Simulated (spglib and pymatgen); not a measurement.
Simulated powder pattern, Cu Kα1, λ = 1.54056 Å (kinematic, ideal powder, no thermal factors, no anomalous dispersion; the 14 strongest lines at most, above 1 %, up to 2θ = 90°):

```tsv
2θ (°)	I/Imax (%)
18.30	47
21.17	9.5
30.11	100
35.46	12
37.10	39
43.10	50
48.49	6.9
53.47	36
57.00	8.9
62.59	27
71.01	20
75.05	9.6
79.02	8.3
86.82	22
```

### Question
Which structure gives this pattern?
A) RbFeF4, P4/mmm (No. 123), a = b = 3.8941 Å, c = 6.3781 Å, α = β = γ = 90.00°
B) Rb2CuF6, Fm-3m (No. 225), a = b = c = 8.3881 Å, α = β = γ = 90.00°
C) RbVF3, Pm-3m (No. 221), a = b = c = 4.1816 Å, α = β = γ = 90.00°
D) Rb2CuF4, I4/mmm (No. 139), a = b = 4.1952 Å, c = 13.2546 Å, α = β = γ = 90.00°

### Answer
B, Rb2CuF6, Fm-3m (No. 225), a = b = c = 8.3881 Å, α = β = γ = 90.00°

Other candidates: RbVF3, DFT-relaxed, Materials Project mp-556424; RbFeF4, DFT-relaxed, Materials Project mp-556646; Rb2CuF4, DFT-relaxed, Materials Project mp-1025177.

Structure: Materials Project mp-1206438, relaxed with DFT. By spglib and pymatgen, symprec 0.01 Å.
